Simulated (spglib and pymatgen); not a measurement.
Film: TbAl4, Imma (No. 74), a = 4.4128 Å, b = 6.2584 Å, c = 13.6404 Å, α = β = γ = 90.00°.

Substrate: ZnO, P6₃mc (No. 186), a = b = 3.2373 Å, c = 5.2221 Å, α = β = 90.00°, γ = 120.00°; face (100).

Question: How well do low-index faces of TbAl4 match ZnO (100)? Give a small common cell within about 3 % in length and 1 % in angle.

Answer: One answer among several that fit: lattice matching after Zur and McGill, cells up to 250 Å², about 3 % in length and 1 % in angle, strain as put on the film; geometry alone, chemistry at the interface ignored.

| film face | film meshes | substrate meshes | area (Å²) | side 1 (Å) | side 2 (Å) | angle (°) | strain 1 (%) | strain 2 (%) |
|---|---|---|---|---|---|---|---|---|
| (100) | none | – | – | – | – | – | – | – |
| (010) | none | – | – | – | – | – | – | – |
| (001) | 7 | 11 | 186.0 | 6.14 | 30.27 | 89.4 | -1.8 | -2.0 |
| (110) | none | – | – | – | – | – | – | – |

ZnO: The structure is the DFT-relaxed one (GGA, GGA+U or r2SCAN) of Materials Project entry mp-2133.

The structure is the DFT-relaxed one (GGA, GGA+U or r2SCAN) of Materials Project entry mp-1079618. Worked out with spglib and pymatgen to 0.01 Å.
